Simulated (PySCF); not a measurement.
SMILES [OH2]->[Co+2](<-[OH2])(<-[OH2])(<-[OH2])(<-[OH2])<-[OH2] (H12CoO6 (cation, charge +2)), quartet, GFN2-xTB optimised geometry.

```
19

Co     0.00    -1.17     0.00
O      2.16    -1.17     0.00
H      2.72    -1.37    -0.76
H      2.66    -0.53     0.53
O     -2.17    -1.26     0.01
H     -2.69    -0.80    -0.66
H     -2.72    -1.30     0.81
O      0.07    -2.44     1.75
H      0.92    -2.69     2.15
H     -0.54    -3.15     1.95
O      0.07     0.54     1.33
H     -0.40     1.37     1.19
H      0.15     0.43     2.28
O     -0.02    -2.84    -1.38
H     -0.85    -3.21    -1.69
H      0.63    -3.55    -1.39
O     -0.15     0.15    -1.71
H      0.29     1.01    -1.79
H     -0.22    -0.20    -2.61
```

Density from unrestricted B3LYP/def2-SVP (PySCF) at that geometry.

Minimum of the electron density along straight lines between bonded atoms, close to the bond critical point (lines longer than 1.1 times the sum of covalent radii, or with two minima, are not listed):

```tsv
bond	length / Å	ρ at the minimum / e bohr⁻³	∇²ρ there / e bohr⁻⁵	position (fraction from the first atom)
O2–H3	0.965	0.344	-2.59	0.83
O2–H4	0.965	0.344	-2.62	0.83
O5–H6	0.965	0.344	-2.62	0.83
O5–H7	0.965	0.344	-2.59	0.83
O8–H9	0.965	0.344	-2.58	0.83
O8–H10	0.965	0.344	-2.59	0.83
O11–H12	0.965	0.344	-2.59	0.83
O11–H13	0.965	0.344	-2.59	0.83
O14–H15	0.965	0.344	-2.58	0.83
O14–H16	0.965	0.344	-2.59	0.83
O17–H18	0.965	0.344	-2.59	0.83
O17–H19	0.965	0.344	-2.59	0.83
```
